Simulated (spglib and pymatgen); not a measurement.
Simulated powder pattern, Co Kα, λ = 1.79026 Å (kinematic, ideal powder, no thermal factors, no anomalous dispersion; the 14 strongest lines at most, above 1 %, up to 2θ = 90°):

| 2θ (°) | I/Imax (%) |
|---|---|
| 16.69 | 29 |
| 32.64 | 29 |
| 32.71 | 98 |
| 32.75 | 26 |
| 33.74 | 100 |
| 35.78 | 50 |
| 39.35 | 15 |
| 40.31 | 16 |
| 40.42 | 15 |
| 55.06 | 24 |
| 61.05 | 15 |
| 61.71 | 15 |
| 63.63 | 21 |
| 66.13 | 13 |

Question: Which structure gives this pattern?
A) RbTb(MoO4)2, C2/c (No. 15), a = 10.6481 Å, b = 10.3652 Å, c = 7.7082 Å, α = γ = 90.00°, β = 130.88°
B) TbMoO4F, P2₁/c (No. 14), a = 5.2872 Å, b = 12.4858 Å, c = 6.7610 Å, α = γ = 90.00°, β = 113.03°
C) RbSbMoO6, Ima2 (No. 46), a = 7.2624 Å, b = 10.2929 Å, c = 7.5995 Å, α = β = γ = 90.00°
D) CsTb(MoO4)2, Pccm (No. 49), a = 5.1165 Å, b = 9.7243 Å, c = 8.4147 Å, α = β = γ = 90.00°

Answer: A, RbTb(MoO4)2, C2/c (No. 15), a = 10.6481 Å, b = 10.3652 Å, c = 7.7082 Å, α = γ = 90.00°, β = 130.88°

Other candidates: CsTb(MoO4)2, DFT-relaxed, Materials Project mp-1213293; RbSbMoO6, DFT-relaxed, Materials Project mp-1219606; TbMoO4F, DFT-relaxed, Materials Project mp-561387.

Structure: Materials Project mp-1209099, relaxed with DFT. Worked out with spglib and pymatgen to 0.01 Å.
